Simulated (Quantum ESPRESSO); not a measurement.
Field gradients of Rb2ScTlBr6 from a PBE PAW density (pw.x of a modified build of Quantum ESPRESSO, JTH datasets) with the all-electron reconstruction of Petrilli and co-workers, 20 Ha, k-mesh 4×4×4 through Γ:

```
Rb2ScTlBr6
1.0
    0.00000     5.84225     5.84225
    5.84225     0.00000     5.84225
    5.84225     5.84225     0.00000
Rb Sc Tl Br
2 1 1 6
Direct
  0.75000   0.75000   0.75000
  0.25000   0.25000   0.25000
  0.00000   0.00000   0.00000
  0.50000   0.50000   0.50000
  0.77215   0.22785   0.22785
  0.22785   0.77215   0.77215
  0.22785   0.77215   0.22785
  0.77215   0.22785   0.77215
  0.22785   0.22785   0.77215
  0.77215   0.77215   0.22785
```
Geometry: a computed entry of the Materials Project; it was not checked against measured cells. It is Rb2ScTlBr6 in Fm-3m; whether this form has been observed was not checked. Stability against distortions was not tested. The run has no spin polarisation.

Vzz is the sum of three terms, each taken along its main axis: the smooth valence density, the ions (nucleus and frozen core) with the augmentation charges of all other spheres, and the all-electron minus smooth density in the atom's own sphere. The split hangs on the datasets.  Cores are frozen. Against all-electron runs on small test molecules, this scheme's |Vzz| missed by −5 % on Br.

| site | smooth valence density | ions and other spheres | own sphere | Vzz (a.u.) |
|---|---|---|---|---|
| Br (atoms 5, 6, 7, 8, 9, 10) | -0.112 | 0.149 | ___ | ___ |

Question: Some entries are withheld; supply them.

Answer: 
- Br (atoms 5, 6, 7, 8, 9, 10), own sphere: 1.420
- Br (atoms 5, 6, 7, 8, 9, 10), Vzz (a.u.): 1.458
